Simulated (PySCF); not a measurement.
Gas-phase reaction: 6 GeHCl + 4 H₂ ⇌ Ge₃H₈ + 3 GeH₂Cl₂

Energies from PySCF, thermal terms from the rigid-rotor harmonic-oscillator model, ideal gas at 1 bar. † marks an energy on the PBE0/def2-TZVP geometry and frequencies; other levels use their own. All species are closed-shell singlets. Ge: all electrons, no relativistic terms. GeHCl: computed as isolated molecules; such fragments, hydroxides, amides, oligomers or adducts are transient or little studied in the gas.

PBE0/def2-SVP† gives ΔH°(298 K) = -831 kJ.

Question: What do r2SCAN/def2-TZVP†, PBE/def2-SVP, BLYP/def2-TZVP† give?

Answer: r2SCAN/def2-TZVP†: -807 kJ; PBE/def2-SVP: -727 kJ; BLYP/def2-TZVP†: -487 kJ. For scale, ΔH°(298 K) is -831 kJ at this level, -723 kJ at ωB97M-V/def2-TZVP†, and runs from -915 to -487 kJ over the 18 levels computed.
